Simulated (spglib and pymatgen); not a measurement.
The cell below is in an arbitrary setting: basis, origin, orientation and order of atoms are not standard.

```xyz
9
Lattice="2.8767 -2.0453 7.5317 5.2656 2.0453 0.0000 0.0000 4.0906 0.0000" Properties=species:S:1:pos:R:3 pbc="T T T"
Co     6.7502     1.4567     4.6449
Co     6.1617     3.5020     2.7470
Er     7.8943     3.5020     7.4618
Er     2.9726     3.5020     2.2490
Er     4.6738     3.5020     5.1429
Ge     2.5656     1.4567     4.4586
Ge     5.8990     1.4567     6.8574
Ge     1.7473     1.4567     0.5345
Ge     5.0807     1.4567     2.9333
```

Question: Reduce this cell to its standard setting and name the space group.

Answer: Monoclinic, point group 2/m, Pearson symbol mS18; the primitive cell holds 9 atoms. Sites, in one of the equivalent choices of origin:

Space group C2/m (No. 12); a = 10.531 Å, b = 4.091 Å, c = 7.901 Å, α = γ = 90.00°, β = 107.60°

```
atom  site  symmetry       x       y       z
----  ----  --------  ------  ------  ------
Er      4i         m  0.3757  0.0000  0.3079
Er      2a       2/m  0.0000  0.0000  0.0000
Co      4i         m  0.3065  0.0000  0.6260
Ge      4i         m  0.0964  0.0000  0.3987
Ge      4i         m  0.2077  0.5000  0.0803
```

Structure: Materials Project mp-1078499, relaxed with DFT. Analysis: spglib and pymatgen, 0.01 Å.
